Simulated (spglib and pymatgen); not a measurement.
Total pair distribution g(r) of the ideal crystal, all pairs weighted alike, broadened by a Gaussian of σ = 0.08 Å:

| r (Å) | g(r) |
|---|---|
| 1.3 | 0.00 |
| 1.4 | 0.04 |
| 1.5 | 0.67 |
| 1.6 | 2.34 |
| 1.7 | 2.51 |
| 1.8 | 1.49 |
| 1.9 | 0.45 |
| 2.0 | 0.07 |
| 2.1 | 0.09 |
| 2.2 | 0.07 |
| 2.3 | 0.01 |
| 2.4 | 0.00 |
| 2.5 | 0.10 |
| 2.6 | 0.68 |
| 2.7 | 1.53 |
| 2.8 | 1.95 |
| 2.9 | 1.88 |
| 3.0 | 1.66 |
| 3.1 | 1.51 |
| 3.2 | 1.72 |
| 3.3 | 1.33 |
| 3.4 | 0.66 |
| 3.5 | 0.46 |
| 3.6 | 0.65 |
| 3.7 | 0.89 |
| 3.8 | 0.54 |
| 3.9 | 0.35 |
| 4.0 | 0.70 |
| 4.1 | 1.18 |
| 4.2 | 1.22 |
| 4.3 | 1.11 |
| 4.4 | 1.26 |
| 4.5 | 1.28 |
| 4.6 | 1.23 |
| 4.7 | 0.85 |
| 4.8 | 0.83 |
| 4.9 | 1.13 |
| 5.0 | 1.08 |
| 5.1 | 0.95 |
| 5.2 | 0.99 |
| 5.3 | 1.15 |
| 5.4 | 1.05 |
| 5.5 | 1.13 |
| 5.6 | 1.24 |
| 5.7 | 1.17 |
| 5.8 | 1.18 |
| 5.9 | 1.26 |
| 6.0 | 1.06 |

Task: Pick the candidate that matches the pair distribution.
(A) Ba2CrMoO6, I4/mmm (No. 139), a = b = 5.8101 Å, c = 8.0057 Å, α = β = γ = 90.00°
(B) BaCr2(P2O7)2, P-1 (No. 2), a = 6.2529 Å, b = 6.2825 Å, c = 7.9779 Å, α = 96.61°, β = 101.52°, γ = 105.90°
(C) Ba3Cr2MoO9, P6₃/mmc (No. 194), a = b = 5.7972 Å, c = 14.2434 Å, α = β = 90.00°, γ = 120.00°
(D) BaCr2AsO10, P-1 (No. 2), a = 7.6163 Å, b = 8.1589 Å, c = 8.2279 Å, α = 117.87°, β = 91.03°, γ = 100.91°

Result: D, BaCr2AsO10, P-1 (No. 2), a = 7.6163 Å, b = 8.1589 Å, c = 8.2279 Å, α = 117.87°, β = 91.03°, γ = 100.91°

Other candidates: Ba3Cr2MoO9, DFT-relaxed, Materials Project mp-557755; Ba2CrMoO6, DFT-relaxed, Materials Project mp-1079901; BaCr2(P2O7)2, DFT-relaxed, Materials Project mp-1192170.

Structure: Materials Project mp-1193143, relaxed with DFT. Worked out with spglib and pymatgen to 0.01 Å.
